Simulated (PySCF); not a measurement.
Gas-phase reaction: 3 Sn(CH₃)₄ = 3 SnH₄ + 4 C₃H₄ (cyclic) + 4 H₂

Method: PySCF energies (xtb for GFN2) plus ideal-gas RRHO corrections (1 bar). † marks an energy on the PBE0/def2-TZVP geometry and frequencies; other levels use their own. MP2 freezes the core. All species are closed-shell singlets. Sn: scalar-relativistic def2 core potential, no spin-orbit coupling. MP2 isn't extrapolated to the basis-set limit; its ΔH°(298 K) is 1566.7 kJ in def2-SVP and 1726.5 kJ in def2-TZVPP. The harmonic model lacks anharmonicity and excited electronic states, which grow with temperature; levels with a mode under 35 cm⁻¹ are left out. Internal rotation in Sn(CH₃)₄ is treated as a harmonic vibration of one conformer, which makes the entropy rough.

ΔH° and ΔS° at 298 K: GFN2-xTB 1020 kJ, 911 J/K; HF/def2-TZVP† 1518 kJ, 944 J/K; M06-2X/def2-TZVP† 1632 kJ, 944 J/K; MP2/def2-SVP† 1567 kJ, 944 J/K; MP2/def2-TZVPP† 1727 kJ, 944 J/K; PBE/def2-TZVP† 1557 kJ, 944 J/K.

With the heat capacities included, give log10 K (1 bar) at 500, 1000, 1200, 1600, 2500 K from GFN2-xTB, HF/def2-TZVP†, M06-2X/def2-TZVP†, MP2/def2-SVP†, MP2/def2-TZVPP†, PBE/def2-TZVP†.


```json
[
 {"T (K)": "500", "GFN2-xTB": "-59.0", "HF/def2-TZVP†": "-109.3", "M06-2X/def2-TZVP†": "-121.2", "MP2/def2-SVP†": "-114.4", "MP2/def2-TZVPP†": "-131.1", "PBE/def2-TZVP†": "-113.4"},
 {"T (K)": "1000", "GFN2-xTB": "-5.9", "HF/def2-TZVP†": "-30.3", "M06-2X/def2-TZVP†": "-36.2", "MP2/def2-SVP†": "-32.8", "MP2/def2-TZVPP†": "-41.2", "PBE/def2-TZVP†": "-32.3"},
 {"T (K)": "1200", "GFN2-xTB": "2.9", "HF/def2-TZVP†": "-17.2", "M06-2X/def2-TZVP†": "-22.2", "MP2/def2-SVP†": "-19.4", "MP2/def2-TZVPP†": "-26.3", "PBE/def2-TZVP†": "-18.9"},
 {"T (K)": "1600", "GFN2-xTB": "13.7", "HF/def2-TZVP†": "-1.1", "M06-2X/def2-TZVP†": "-4.8", "MP2/def2-SVP†": "-2.7", "MP2/def2-TZVPP†": "-7.9", "PBE/def2-TZVP†": "-2.4"},
 {"T (K)": "2500", "GFN2-xTB": "24.8", "HF/def2-TZVP†": "15.8", "M06-2X/def2-TZVP†": "13.4", "MP2/def2-SVP†": "14.7", "MP2/def2-TZVPP†": "11.4", "PBE/def2-TZVP†": "14.9"}
]
```
